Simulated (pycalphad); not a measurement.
Computed with pycalphad from the COST 507 light-alloy database (1999), at 1 atm. These are 1990s assessments: newer ones move some temperatures and phases.

Molar enthalpy of Al-44.79Sn (wt.%) in equilibrium (SER reference):

| T (K) | H (kJ/mol) | phases |
|---|---|---|
| 1100 | 36.12 | liquid |
| 1060 | 34.87 | liquid |
| 1020 | 33.62 | liquid |
| 980 | 32.37 | liquid |
| 940 | 31.12 | liquid |
| 900 | 29.87 | liquid |
| 860 | 21.71 | fcc + liquid |
| 820 | 17.71 | fcc + liquid |
| 780 | 15.76 | fcc + liquid |
| 740 | 14.14 | fcc + liquid |
| 700 | 12.68 | fcc + liquid |
| 660 | 11.32 | fcc + liquid |
| 620 | 10.03 | fcc + liquid |
| 580 | 8.80 | fcc + liquid |
| 540 | 7.61 | fcc + liquid |
| 500 | 5.33 | fcc + bct (Sn) |
| 460 | 4.22 | fcc + bct (Sn) |
| 420 | 3.14 | fcc + bct (Sn) |
| 380 | 2.08 | fcc + bct (Sn) |

Cooling from 900 K to 500 K, across the freezing range, releases 24.5 kJ/mol, or 595 J/g. The slope is 31 J/(mol K) in the liquid and 28 J/(mol K) just below the solidus, where it includes any heat of precipitation. Liquidus 876 K, solidus 502 K. Changes were sought between steps of 40 K, so a narrower field can be missed.
